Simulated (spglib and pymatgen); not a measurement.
Simulated powder pattern, Fe Kα, λ = 1.93735 Å (kinematic, ideal powder, no thermal factors, no anomalous dispersion; the 14 strongest lines at most, above 1 %, up to 2θ = 90°):

```json
[
 {"2θ (°)": "31.20", "I/Imax (%)": "44"},
 {"2θ (°)": "33.36", "I/Imax (%)": "61"},
 {"2θ (°)": "35.00", "I/Imax (%)": "100"},
 {"2θ (°)": "44.71", "I/Imax (%)": "17"},
 {"2θ (°)": "46.33", "I/Imax (%)": "43"},
 {"2θ (°)": "49.13", "I/Imax (%)": "100"},
 {"2θ (°)": "50.33", "I/Imax (%)": "20"},
 {"2θ (°)": "56.92", "I/Imax (%)": "22"},
 {"2θ (°)": "61.74", "I/Imax (%)": "26"},
 {"2θ (°)": "67.35", "I/Imax (%)": "38"},
 {"2θ (°)": "69.58", "I/Imax (%)": "14"},
 {"2θ (°)": "77.27", "I/Imax (%)": "43"},
 {"2θ (°)": "79.39", "I/Imax (%)": "16"},
 {"2θ (°)": "80.79", "I/Imax (%)": "22"}
]
```

Which structure gives this pattern?
A) Lu5Co19P12, P-62m (No. 189), a = b = 11.8009 Å, c = 3.6284 Å, α = β = 90.00°, γ = 120.00°
B) Lu(BRh)4, I4₁/acd, origin choice 1 (No. 142), a = b = 7.5167 Å, c = 14.8961 Å, α = β = γ = 90.00°
C) Lu4CoB13, P4/mnc (No. 128), a = b = 7.2032 Å, c = 6.7495 Å, α = β = γ = 90.00°
D) LuCo4B, Cmmm (No. 65), a = 5.0215 Å, b = 8.4693 Å, c = 6.7229 Å, α = β = γ = 90.00°

C, Lu4CoB13, P4/mnc (No. 128), a = b = 7.2032 Å, c = 6.7495 Å, α = β = γ = 90.00°

Other candidates: Lu(BRh)4, DFT-relaxed, Materials Project mp-1006099; Lu5Co19P12, DFT-relaxed, Materials Project mp-1222910; LuCo4B, DFT-relaxed, Materials Project mp-1210782.

Coordinates from mp-20518 of the Materials Project (computed, not measured). By spglib and pymatgen, symprec 0.01 Å.
